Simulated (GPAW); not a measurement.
# Screening of a field by 2H-TaOS monolayer, part 2 of 2

Wanted: the out-of-plane polarisability of 2H-TaOS monolayer.

GPAW 26.7.0; GPAW, PAW setups; layer in a repeated cell with vacuum, relaxation of atoms and in-plane cell (the session's first sound run).

So far, dipole along the normal (e·Å): step 2 (relaxation) -0.0133; step 3 (plane waves, PBE) -0.0103; step 4 (In a field) -0.0502; step 5 (field on) -0.0302.

### Step 8. In a field

Level of this step: GPAW, PAW setups; slab in vacuum (GPAW).

Contents of run.py:

```python
import json
import numpy as np
from ase import Atoms
from gpaw import GPAW, PW
from gpaw.external import ConstantElectricField

slab = Atoms(
    ['S', 'Ta', 'O'],
    positions=[
        [0.00000, 1.81080, 9.00000],
        [-0.00000, -0.00000, 10.66577],
        [0.00000, 1.81080, 11.74930]],
    cell=[[3.13641, 0.0, 0.0], [-1.5682, 2.7162, 0.0], [0.0, 0.0, 20.7493]],
    pbc=[True, True, False])

slab.calc = GPAW(mode=PW(500), xc='PBE', kpts={'size': (12, 12, 1), 'gamma': True},
                 occupations={'name': 'fermi-dirac', 'width': 0.05}, nbands='160%',
                 convergence={'density': 1e-05}, maxiter=200,
                 poissonsolver={'dipolelayer': 'xy'},
                 external=ConstantElectricField(0.1, [0, 0, 1]),
                 symmetry={'tolerance': 1e-3}, txt='slab.txt')
result = {}
energy = slab.get_potential_energy()
fermi = slab.calc.get_fermi_level()
v = slab.calc.get_electrostatic_potential().mean((0, 1)) - fermi
n = slab.calc.get_pseudo_density().mean((0, 1))
L = slab.cell[2, 2]
z = np.arange(len(v)) * L / len(v)
low, high = slab.positions[:, 2].min(), slab.positions[:, 2].max()
below, above = np.interp([low - 6.8, high + 6.8], z, v)
slopes = [np.interp(x, z, np.gradient(v, z)) for x in (low - 6.8, high + 6.8)]
eps = np.array([[slab.calc.get_eigenvalues(k, s) for k in range(len(slab.calc.get_ibz_k_points()))]
                for s in range(slab.calc.get_number_of_spins())]) - fermi
top, bottom = eps[eps < 0].max(), eps[eps > 0].min()
dipole = slab.get_dipole_moment()[2]
print(f'energy {energy:.4f} eV, Fermi level {fermi:.4f} eV, dipole {dipole:.5f} e A')
print(f'potential 6.8 A off the faces, from the Fermi level: lower {below:.4f} eV, upper {above:.4f} eV')
print(f'slope of the potential there: lower {slopes[0]:.5f}, upper {slopes[1]:.5f} eV/A')
print(f'nearest levels on the mesh: {top:.4f} and {bottom:.4f} eV')
print('magnetic moment', round(slab.get_magnetic_moment(), 3))
result.update(energy=energy, fermi=fermi, dipole=dipole, below=below, above=above, slopes=slopes, edges=[top, bottom],
              z=z.tolist(), v=v.tolist(), n=n.tolist(), positions=slab.positions.tolist(),
              forces=slab.get_forces(apply_constraint=False).tolist(), moments=slab.get_magnetic_moments().tolist())
json.dump(result, open('result.json', 'w'))
```

On the command line:

```bash
> OMP_NUM_THREADS=1 OPENBLAS_NUM_THREADS=1 python run.py
```

Output:

```text
energy -23.5984 eV, Fermi level -2.3817 eV, dipole 0.00991 e A
potential 6.8 A off the faces, from the Fermi level: lower 6.0504 eV, upper 5.8406 eV
slope of the potential there: lower -0.00079, upper 0.00053 eV/A
nearest levels on the mesh: -0.0255 and 0.0474 eV
magnetic moment 0.0
```

It took 4 min on 1 thread of Intel Xeon Platinum 8488C (Sapphire Rapids), shared host; peak memory 0.41 GiB.

The electrostatic potential energy of an electron (without an applied field's), less the Fermi level, planar mean by z:

```tsv
z (Å)	electrostatic potential energy of an electron (without an applied field's), less the Fermi level, planar mean (eV)
0.0	5.95
0.5	6.05
1.0	6.05
1.5	6.05
2.0	6.05
2.5	6.05
3.0	6.05
3.5	6.05
4.0	6.05
4.5	6.05
5.0	6.05
5.5	6.05
6.0	6.04
6.5	6.03
7.0	5.96
7.5	5.60
8.0	3.79
8.5	-4.21
9.0	-18.9
9.5	-7.15
10.0	-8.57
10.5	-22.3
11.0	-18.4
11.5	-11.0
12.0	-4.64
12.5	4.15
13.0	5.57
13.5	5.79
14.0	5.83
14.5	5.84
15.0	5.84
15.5	5.84
16.0	5.84
16.5	5.84
17.0	5.84
17.5	5.84
18.0	5.84
18.5	5.84
19.0	5.84
19.5	5.84
20.0	5.84
20.5	5.87
```

The dipole is now 0.00991 e Å, against -0.010 in the run without a field.

### Step 9. In a field

run.py, as its differences from that of step 8:

```diff
@@ -19,3 +19,3 @@
                  poissonsolver={'dipolelayer': 'xy'},
-                 external=ConstantElectricField(0.1, [0, 0, 1]),
+                 external=ConstantElectricField(0.2, [0, 0, 1]),
                  symmetry={'tolerance': 1e-3}, txt='slab.txt')
```

Output:

```text
energy -23.6004 eV, Fermi level -2.3982 eV, dipole 0.02996 e A
potential 6.8 A off the faces, from the Fermi level: lower 6.2852 eV, upper 5.6495 eV
slope of the potential there: lower -0.00079, upper 0.00053 eV/A
nearest levels on the mesh: -0.0258 and 0.0482 eV
magnetic moment 0.0
```

It took 4.5 min on 1 thread; peak memory 0.41 GiB.

The dipole is now 0.0300 e Å, against -0.010 in the run without a field.

### Step 10. In a field

run.py, as its differences from that of step 9:

```diff
@@ -19,3 +19,3 @@
                  poissonsolver={'dipolelayer': 'xy'},
-                 external=ConstantElectricField(0.2, [0, 0, 1]),
+                 external=ConstantElectricField(0.3, [0, 0, 1]),
                  symmetry={'tolerance': 1e-3}, txt='slab.txt')
```

Output:

```text
energy -23.6043 eV, Fermi level -2.4153 eV, dipole 0.05003 e A
potential 6.8 A off the faces, from the Fermi level: lower 6.5210 eV, upper 5.4591 eV
slope of the potential there: lower -0.00079, upper 0.00053 eV/A
nearest levels on the mesh: -0.0262 and 0.0490 eV
magnetic moment 0.0
```

The job ended after 4.2 min (1 thread; peak memory 0.41 GiB).

The dipole is now 0.0500 e Å, against -0.010 in the run without a field.

### Step 11. The series

The members are put on one axis.

This step: induced dipole against applied field (GPAW 26.7.0).

Dipole along the normal against field:

```tsv
field (V/Å)	dipole along the normal (e·Å)
-0.200	-0.0502
-0.100	-0.0302
-0.050	-0.0201
0.000	-0.0103
0.050	-1.2e-4
0.100	0.00991
0.200	0.0300
0.300	0.0500
```

### Step 12. A changed run

One more run, with changed settings.

This step: GPAW, PAW setups; slab in vacuum (GPAW 26.7.0).

run.py, as its differences from that of step 10:

```diff
@@ -4,3 +4,2 @@
 from gpaw import GPAW, PW
-from gpaw.external import ConstantElectricField
 
@@ -17,5 +16,4 @@
                  occupations={'name': 'fermi-dirac', 'width': 0.05}, nbands='160%',
-                 convergence={'density': 1e-05}, maxiter=200,
+                 convergence={'density': 1e-05}, maxiter=6,
                  poissonsolver={'dipolelayer': 'xy'},
-                 external=ConstantElectricField(0.3, [0, 0, 1]),
                  symmetry={'tolerance': 1e-3}, txt='slab.txt')
```

Output:

```text
gpaw.KohnShamConvergenceError
```

Elapsed: 23 s, on 1 thread; peak memory 0.22 GiB.

No converged result was reached; the numbers in the log don't describe the system.

The fault put into the input: too few SCF iterations (maxiter = 6).

### Step 13. What came out

| Quantity | Value |
| --- | --- |
| work function, upper and lower face | 6.032 and 5.817 eV |
| dipole along the normal | -0.0103 e Å |
| induced dipole per field | 0.200 e Å per V/Å |
| out-of-plane polarisability per area, α/(ε0 A) | 4.26 Å |

**Reading.** The field induces 0.200 e Å per V/Å, a polarisable thickness α/(ε0 A) of 4.26 Å beside 2.75 Å between the outermost nuclei. A perfect conductor would give the distance between its two image planes; a dielectric of thickness t gives t(1 - 1/ε). The two faces differ by 0.22 eV, the step that the slab's dipole makes (e p/(ε0 A) gives 0.22 eV), so the dipole layer is needed. The induced dipole is linear in the field over this range. The relaxation of atoms and cell ran in a fully periodic cell without the dipole layer, so the atoms of this polar layer felt a small spurious field. The cell holds an odd number of electrons, so without spin polarisation it must come out metallic and without a moment, whatever its true state. The layer's cell and atoms come from the relaxation; spin-orbit coupling and temperature are left out.

[Logs are printed without paths, hosts, clocks, repeated set-up lines and the standing remarks that a program may print on its own settings, such as how far it seeks lower states.]

[Hosts, paths, dates, database ids (printed as entryN), source tags and the programs' standing remarks are cut or masked in the printed files.]
